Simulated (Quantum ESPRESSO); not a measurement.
## SiO₂: field gradients at the nuclei

```
O2Si
1.0
    7.52579     0.00000     0.00000
    0.00000     7.52579     0.00000
    0.00000     0.00000     8.68358
Si O
12 24
Direct
  0.91597   0.08403   0.25000
  0.41597   0.41597   0.00000
  0.08403   0.91597   0.75000
  0.58403   0.58403   0.50000
  0.37980   0.82611   0.99700
  0.67389   0.87980   0.74700
  0.62020   0.17389   0.49700
  0.32611   0.12020   0.24700
  0.87980   0.67389   0.25300
  0.17389   0.62020   0.50300
  0.12020   0.32611   0.75300
  0.82611   0.37980   0.00300
  0.37609   0.94463   0.15051
  0.55537   0.87609   0.90051
  0.62391   0.05537   0.65051
  0.44463   0.12391   0.40051
  0.87609   0.55537   0.09949
  0.05537   0.62391   0.34949
  0.12391   0.44463   0.59949
  0.94463   0.37609   0.84949
  0.37960   0.61590   0.45372
  0.88410   0.87960   0.20372
  0.62040   0.38410   0.95372
  0.11590   0.12040   0.70372
  0.87960   0.88410   0.79628
  0.38410   0.62040   0.04628
  0.12040   0.11590   0.29628
  0.61590   0.37960   0.54628
  0.79648   0.13625   0.39673
  0.36375   0.29648   0.14673
  0.20352   0.86375   0.89673
  0.63625   0.70352   0.64673
  0.29648   0.36375   0.85327
  0.86375   0.20352   0.10327
  0.70352   0.63625   0.35327
  0.13625   0.79648   0.60327
```
The cell comes from the Materials Project (a computed structure). It is SiO2 in P4₃2₁2. Stability against distortions was not tested. Forces on the atoms reach 0.15 eV/Å at this level.

Computed: field gradients by a PBE PAW density (pw.x of a modified build of Quantum ESPRESSO, JTH datasets) with the all-electron reconstruction of Petrilli and co-workers, 22.5 Ha, k-mesh 3×3×3 through Γ.

| site | site symmetry | Vzz (a.u.) | η_Q | ∣C_Q∣ (MHz) |
|---|---|---|---|---|
| Si1 (atoms 1, 2, 3, 4) | 2 | 0.093 | 0.11 | – |
| Si2 (atoms 5, 6, 7, 8, 9, 10, …) | 1 | -0.086 | 0.62 | – |
| O1 (atoms 13, 14, 15, 16, 17, 18, …) | 1 | 0.968 | 0.11 | 5.82 (¹⁷O) |
| O2 (atoms 21, 22, 23, 24, 25, 26, …) | 1 | 0.952 | 0.15 | 5.73 (¹⁷O) |
| O3 (atoms 29, 30, 31, 32, 33, 34, …) | 1 | 0.978 | 0.05 | 5.88 (¹⁷O) |

Quadrupole moments taken as inputs (sizes, barn, from the tables of PySCF and pymatgen): ¹⁷O 0.0256.

Principal values are ordered |Vxx| ≤ |Vyy| ≤ |Vzz|, η = (Vxx − Vyy)/Vzz, and C_Q = eQVzz/h is given by its size. Cores are frozen. Against all-electron runs on small test molecules, this scheme's |Vzz| missed by −6 % on Si, −2 to +6 % on O. Static lattice: thermal averaging is not included.
